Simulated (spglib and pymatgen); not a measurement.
```cif
data_Ge2Na2Nd6S14
_chemical_formula_sum 'Na2 Nd6 Ge2 S14'
_space_group_name_H-M_alt 'P63'
_space_group_IT_number 173
_space_group_name_Hall 'P 6c'
_cell_length_a 10.29666
_cell_length_b 10.29666
_cell_length_c 5.86717
_cell_angle_alpha 90.000
_cell_angle_beta 90.000
_cell_angle_gamma 120.000
loop_
_atom_site_label
_atom_site_type_symbol
_atom_site_symmetry_multiplicity
_atom_site_Wyckoff_symbol
_atom_site_fract_x
_atom_site_fract_y
_atom_site_fract_z
_atom_site_occupancy
Na1 Na 2 a 0.00000 0.00000 0.47960 1
Nd1 Nd 6 c 0.13018 0.36092 0.25128 1
Ge1 Ge 2 b 0.66667 0.33333 0.33409 1
S1 S 2 b 0.33333 0.66667 0.45768 1
S2 S 6 c 0.25901 0.16475 0.22636 1
S3 S 6 c 0.52024 0.10553 0.48950 1
```

Q: Compute the powder pattern for Mo Kα radiation (λ = 0.71073 Å).

A: Simulated powder pattern, Mo Kα, λ = 0.71073 Å (kinematic, ideal powder, no thermal factors, no anomalous dispersion; the 30 strongest lines at most, above 1 %, up to 2θ = 45°):

| 2θ (°) | d (Å) | I/Imax (%) | hkl |
|---|---|---|---|
| 8.32 | 4.901 | 16 | (1 0 -1 1) |
| 9.14 | 4.459 | 31 | (2 0 -2 0) |
| 10.54 | 3.870 | 29 | (1 1 -2 1) |
| 11.49 | 3.550 | 100 | (2 0 -2 1) |
| 12.10 | 3.370 | 23 | (1 2 -3 0)+(2 1 -3 0) |
| 13.92 | 2.934 | 20 | (0002) |
| 15.40 | 2.652 | 21 | (3 0 -3 1) |
| 15.87 | 2.574 | 41 | (2 2 -4 0) |
| 16.03 | 2.549 | 19 | (1 1 -2 2) |
| 16.52 | 2.473 | 37 | (1 3 -4 0)+(3 1 -4 0) |
| 16.68 | 2.451 | 37 | (2 0 -2 2) |
| 17.94 | 2.279 | 34 | (3 1 -4 1)+(1 3 -4 1) |
| 18.48 | 2.213 | 31 | (1 2 -3 2)+(2 1 -3 2) |
| 19.64 | 2.084 | 8.3 | (4 0 -4 1) |
| 21.17 | 1.935 | 17 | (2 2 -4 2) |
| 21.20 | 1.932 | 13 | (3 2 -5 1)+(2 3 -5 1) |
| 21.66 | 1.891 | 22 | (3 1 -4 2)+(1 3 -4 2) |
| 22.19 | 1.847 | 25 | (1 4 -5 1)+(4 1 -5 1) |
| 22.89 | 1.791 | 17 | (2 0 -2 3) |
| 24.04 | 1.706 | 8.8 | (5 0 -5 1) |
| 24.92 | 1.647 | 12 | (3 3 -6 1) |
| 25.64 | 1.602 | 8.4 | (5 1 -6 0)+(1 5 -6 0) |
| 26.79 | 1.534 | 14 | (3 1 -4 3)+(1 3 -4 3) |
| 28.94 | 1.422 | 9.9 | (4 3 -7 1)+(3 4 -7 1) |
| 29.29 | 1.406 | 18 | (5 1 -6 2)+(1 5 -6 2) |
| 29.86 | 1.379 | 10 | (1 4 -5 3)+(4 1 -5 3) |
| 31.12 | 1.325 | 13 | (1 6 -7 1)+(6 1 -7 1) |
| 32.72 | 1.262 | 11 | (1 3 -4 4)+(3 1 -4 4) |
| 33.17 | 1.245 | 8.1 | (5 3 -8 1)+(7 0 -7 1) |
| 37.12 | 1.116 | 8.4 | (1 6 -7 3)+(6 1 -7 3) |

Coordinates from mp-1190540 of the Materials Project (computed, not measured). (spglib and pymatgen; tolerance 0.01 Å.)
